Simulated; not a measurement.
Related cells compared by their volume per atom.

Cell A: S (R-3), 6 atoms in the cell; this is a cell whose start was taken from, or built on, an entry of a structure database, and that this text hasn't matched to a measured one, k-point mesh 10×10×10 on the run's own vectors.
```
CELL_PARAMETERS angstrom
      0.00000     0.00000     4.18354
     -5.28311    -3.05021    -1.39451
      5.28311    -3.05021    -1.39451
ATOMIC_POSITIONS crystal
  S  0.84996 0.10996 0.76255
  S  0.74000 0.65260 0.89004
  S  0.08741 0.23745 0.34740
  S  0.15004 0.89004 0.23745
  S  0.26000 0.34740 0.10996
  S  0.91259 0.76255 0.65260
```

Cell B: S (Pnnm), 24 atoms in the cell; this is a cell whose start was taken from, or built on, an entry of a structure database, and that this text hasn't matched to a measured one, k-point mesh 7×4×3 on the run's own vectors.
```xyz
24
Lattice="4.6077 0.0000 0.0000 0.0000 9.0918 0.0000 0.0000 0.0000 14.5699" Properties=species:S:1:pos:R:3 pbc="T T T"
S      0.0595     2.9212     1.6734
S      4.5482     6.1706     1.6734
S      2.3634     1.6247     5.6115
S      2.2444     7.4671     5.6115
S      4.5482     6.1706    12.8965
S      0.0595     2.9212    12.8965
S      2.2444     7.4671     8.9584
S      2.3634     1.6247     8.9584
S      1.1336     1.2037     2.0828
S      3.4742     7.8880     2.0828
S      3.4374     3.3421     5.2021
S      1.1703     5.7496     5.2021
S      3.4742     7.8880    12.4871
S      1.1336     1.2037    12.4871
S      1.1703     5.7496     9.3678
S      3.4374     3.3421     9.3678
S      3.5112     2.5492     0.0000
S      1.0965     6.5426     0.0000
S      1.2073     1.9967     7.2849
S      3.4004     7.0950     7.2849
S      0.0000     0.0000     3.3258
S      2.3039     4.5459     3.9592
S      0.0000     0.0000    11.2441
S      2.3039     4.5459    10.6107
```

Plane-wave PAW calculations with the program, its default PAW set. Each column's cells are at rest at that level. Cells are local rest points, mostly with their start's symmetry. Larger cells are relaxed from a start prepared with the learned potential CHGNet, on a coarser mesh till forces fall under 0.03 eV/Å, which some starts already meet. The meshes named are those of the closing points.

Values (Å³):

```
system  PBE+D3(BJ)  r2SCAN+D4 (own geometry)
------  ----------  ------------------------
A            22.47                     23.57
B            25.43                     26.07
```

With PBE+D3(BJ) the value of B exceeds that of A by 2.96 Å³. With r2SCAN+D4 (own geometry) the value of B exceeds that of A by 2.5 Å³.
